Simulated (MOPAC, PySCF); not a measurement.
[Cd(F)(OCH3)], neutral singlet in the gas phase. 

Cartesian coordinates (Å):
```xyz
7

Cd    -0.0707     0.1225    -0.0785
F     -0.8698    -1.1353     1.1585
O      0.7124     1.3003    -1.4595
C      1.2258     2.5680    -1.1024
H      0.4729     3.2525    -0.6383
H      1.5752     3.0635    -2.0378
H      2.1055     2.5242    -0.4129
```
Charge 0, multiplicity 1.

All levels are single points at this geometry (BP86-D3(BJ)/def2-SVP); Pople sets use spherical d functions. Orbital energies aren't observables, and empty levels follow the basis.

| level | HOMO (eV) | LUMO (eV) | gap (eV) | dipole (D) | vertical IE, Delta-SCF (eV) |
|---|---|---|---|---|---|
| B3LYP-D3(BJ)/def2-TZVP in PySCF | -7.41 | -2.33 | 5.07 | 2.03 | – |
| PBE-D3(BJ)/def2-TZVP in PySCF | -6.09 | -2.89 | 3.20 | 2.00 | – |
| TPSSh-D3(BJ)/def2-TZVP in PySCF | -6.76 | -2.33 | 4.43 | 1.97 | – |
| B3LYP/6-311+G** (LANL2DZ on Cd) in PySCF | -7.33 | -2.48 | 4.85 | 2.11 | – |
| B3LYP/6-31G* (LANL2DZ on Cd) in PySCF | -6.88 | -1.99 | 4.88 | 1.60 | 9.49 |
| B3LYP/LANL2DZ in PySCF | -7.03 | -2.27 | 4.76 | 2.28 | – |
| BP86/6-31G* (LANL2DZ on Cd) in PySCF | -5.67 | -2.63 | 3.04 | 1.55 | – |
| M06-2X/6-31G* (LANL2DZ on Cd) in PySCF | -8.72 | -0.87 | 7.85 | 1.60 | – |
| SVWN5/6-31G* (LANL2DZ on Cd) in PySCF | -5.72 | -2.83 | 2.89 | 1.70 | 9.43 |
| HF/6-31G* (LANL2DZ on Cd) in PySCF | -11.19 | 1.58 | 12.77 | 1.75 | 8.74 |
| PM3 in MOPAC | -9.83 | 0.24 | 10.07 | 1.17 | – |
| PM6 in MOPAC | -9.94 | -1.20 | 8.74 | 2.88 | – |
| PM7 in MOPAC | -10.79 | -1.85 | 8.94 | 3.60 | – |
